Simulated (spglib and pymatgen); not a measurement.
Simulated powder pattern, Co Kα, λ = 1.79026 Å (kinematic, ideal powder, no thermal factors, no anomalous dispersion; the 14 strongest lines at most, above 1 %, up to 2θ = 90°):

| 2θ (°) | I/Imax (%) |
|---|---|
| 30.40 | 61 |
| 30.49 | 100 |
| 38.57 | 31 |
| 39.72 | 30 |
| 39.78 | 94 |
| 46.08 | 22 |
| 47.16 | 62 |
| 47.34 | 40 |
| 52.19 | 17 |
| 56.25 | 18 |
| 57.31 | 22 |
| 63.46 | 16 |
| 77.65 | 16 |
| 87.94 | 17 |

**Question.** Which structure gives this pattern?
A) Y3(ZnAu2)2, Amm2 (No. 38), a = 3.8657 Å, b = 12.7894 Å, c = 7.5738 Å, α = β = γ = 90.00°
B) YAlSi, Cmcm (No. 63), a = 3.9802 Å, b = 10.3386 Å, c = 5.7050 Å, α = β = γ = 90.00°
C) YCdAu, P-62m (No. 189), a = b = 7.6729 Å, c = 3.9952 Å, α = β = 90.00°, γ = 120.00°
D) YAlAu, Pnma (No. 62), a = 7.1806 Å, b = 4.4594 Å, c = 7.7599 Å, α = β = γ = 90.00°

**Answer.** D, YAlAu, Pnma (No. 62), a = 7.1806 Å, b = 4.4594 Å, c = 7.7599 Å, α = β = γ = 90.00°

Other candidates: YAlSi, DFT-relaxed, Materials Project mp-31080; Y3(ZnAu2)2, DFT-relaxed, Materials Project mp-1216085; YCdAu, DFT-relaxed, Materials Project mp-1206674.

Coordinates from mp-1102840 of the Materials Project (computed, not measured). Worked out with spglib and pymatgen to 0.01 Å.
